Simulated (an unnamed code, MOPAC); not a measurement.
Spectroscopic constants of NaH+, multiplicity 2 (lowest of 2S+1 = 2, 4 at CCSD(T)/def2-TZVPP on PBE0 minima; our sources give no spin for the ground state, which may be another).

Constants: fifth-degree fit in 1/R to seven points, most abundant isotopes. Runs in def2 and cc sets follow the lowest solution found near the PBE0 minimum.

Programs: unnamed code (Gaussian orbitals); MOPAC for PM3 (differences of heats of formation).

```json
[
 {"level": "PM3", "r_e (Å)": "2.736", "ω_e (cm⁻¹)": "422", "α_e (cm⁻¹)": "0.16", "ω_e x_e (cm⁻¹)": "26"},
 {"level": "SVWN5/def2-TZVPP", "r_e (Å)": "2.517", "ω_e (cm⁻¹)": "364", "α_e (cm⁻¹)": "0.29", "ω_e x_e (cm⁻¹)": "29"},
 {"level": "PBE/def2-TZVPP", "r_e (Å)": "2.628", "ω_e (cm⁻¹)": "312", "α_e (cm⁻¹)": "0.29", "ω_e x_e (cm⁻¹)": "29"},
 {"level": "r2SCAN/def2-TZVPP", "r_e (Å)": "2.595", "ω_e (cm⁻¹)": "312", "α_e (cm⁻¹)": "0.34", "ω_e x_e (cm⁻¹)": "36"},
 {"level": "B97M-V/def2-TZVPP", "r_e (Å)": "2.770", "ω_e (cm⁻¹)": "261", "α_e (cm⁻¹)": "0.30", "ω_e x_e (cm⁻¹)": "28"},
 {"level": "B3LYP/def2-TZVPP", "r_e (Å)": "2.583", "ω_e (cm⁻¹)": "322", "α_e (cm⁻¹)": "0.32", "ω_e x_e (cm⁻¹)": "32"},
 {"level": "PBE0/def2-TZVPP", "r_e (Å)": "2.620", "ω_e (cm⁻¹)": "308", "α_e (cm⁻¹)": "0.32", "ω_e x_e (cm⁻¹)": "32"},
 {"level": "BHLYP/def2-TZVPP", "r_e (Å)": "2.552", "ω_e (cm⁻¹)": "331", "α_e (cm⁻¹)": "0.34", "ω_e x_e (cm⁻¹)": "35"},
 {"level": "CAM-B3LYP/def2-TZVPP", "r_e (Å)": "2.554", "ω_e (cm⁻¹)": "335", "α_e (cm⁻¹)": "0.33", "ω_e x_e (cm⁻¹)": "33"},
 {"level": "wB97X-V/def2-TZVPP", "r_e (Å)": "2.676", "ω_e (cm⁻¹)": "290", "α_e (cm⁻¹)": "0.33", "ω_e x_e (cm⁻¹)": "32"},
 {"level": "B2PLYP/def2-TZVPP", "r_e (Å)": "2.580", "ω_e (cm⁻¹)": "320", "α_e (cm⁻¹)": "0.33", "ω_e x_e (cm⁻¹)": "34"},
 {"level": "CCSD/def2-TZVPP", "r_e (Å)": "2.622", "ω_e (cm⁻¹)": "302", "α_e (cm⁻¹)": "0.33", "ω_e x_e (cm⁻¹)": "36"},
 {"level": "CCSD/def2-QZVPP", "r_e (Å)": "2.622", "ω_e (cm⁻¹)": "291", "α_e (cm⁻¹)": "0.19", "ω_e x_e (cm⁻¹)": "12"},
 {"level": "CCSD(T)/def2-TZVPP", "r_e (Å)": "2.619", "ω_e (cm⁻¹)": "302", "α_e (cm⁻¹)": "0.33", "ω_e x_e (cm⁻¹)": "36"},
 {"level": "CCSD(T)/def2-QZVPP", "r_e (Å)": "2.619", "ω_e (cm⁻¹)": "291", "α_e (cm⁻¹)": "0.19", "ω_e x_e (cm⁻¹)": "11"}
]
```

Correlated levels freeze the inner cores; with def2 sets outer-core shells near the valence are correlated too. The state reached by PM3 isn't checked.

The unnamed code is a quantum-chemistry and plane-wave program.
